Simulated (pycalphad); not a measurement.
Source of the numbers: pycalphad with the COST 507 light-alloy database (1999); pressure 1 atm. These are 1990s assessments: newer ones move some temperatures and phases. Amounts are mole fractions of atoms. Diffusion is slow at the low end, where real alloys seldom reach equilibrium.

Task: Give the equilibrium state of Al-2.48Zn (at.%) at 107 °C.

Result: 
```
T = 380.00 K, P = 101325 Pa, N = 1 mol of atoms
G = -11192 J/mol, H = 2312 J/mol, S = 35.54 J/(mol K)  (SER reference)
chemical potentials (J/mol): Al -11068, Zn -16088
phase             fraction      x(Al)      x(Zn)
FCC_A1              0.9950     0.9801     0.0199
HCP_ZN              0.0050     0.0013     0.9987
```

FCC_A1 is fcc; HCP_ZN is hcp (Zn).
